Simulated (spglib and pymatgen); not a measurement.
## BaYb₂NiO₅: a form to analyse

The cell below is in an arbitrary setting: basis, origin, orientation and order of atoms are not standard.

```cif
data_BaNiO5Yb2
_chemical_formula_sum 'Ba1 Ni1 O5 Yb2'
_space_group_name_H-M_alt 'P 1'
_space_group_IT_number 1
_cell_length_a 8.36895
_cell_length_b 11.49096
_cell_length_c 3.79854
_cell_angle_alpha 70.697
_cell_angle_beta 132.908
_cell_angle_gamma 146.779
loop_
_space_group_symop_operation_xyz
  'x, y, z'
loop_
_atom_site_label
_atom_site_type_symbol
_atom_site_fract_x
_atom_site_fract_y
_atom_site_fract_z
_atom_site_occupancy
Ba1 Ba 0.88346 0.27430 0.85681 1
Ni1 Ni 0.88346 0.77430 0.35681 1
O1 O 0.33976 0.86793 0.94763 1
O2 O 0.88346 0.77430 0.85681 1
O3 O 0.33976 0.13697 0.67859 1
O4 O 0.42716 0.41163 0.03503 1
O5 O 0.42716 0.68067 0.76599 1
Yb1 Yb 0.88346 0.56672 0.06439 1
Yb2 Yb 0.88346 0.98188 0.64923 1
```

Question: Determine the space group and list the independent atoms.

Answer: Orthorhombic, point group mmm, Pearson symbol oI18; the primitive cell holds 9 atoms. Sites, in one of the equivalent choices of origin:

Space group Immm (No. 71); a = 3.799 Å, b = 5.717 Å, c = 10.845 Å, α = 90.00°, β = 90.00°, γ = 90.00°

| atom | site | symmetry | x | y | z |
|---|---|---|---|---|---|
| Ba | 2a | mmm | 0.0000 | 0.0000 | 0.0000 |
| Yb | 4j | mm2 | 0.0000 | 0.5000 | 0.2076 |
| Ni | 2c | mmm | 0.0000 | 0.0000 | 0.5000 |
| O | 2d | mmm | 0.0000 | 0.5000 | 0.0000 |
| O | 8l | m.. | 0.0000 | 0.2281 | 0.3655 |

Structure: Materials Project mp-18752, relaxed with DFT. By spglib and pymatgen, symprec 0.01 Å.
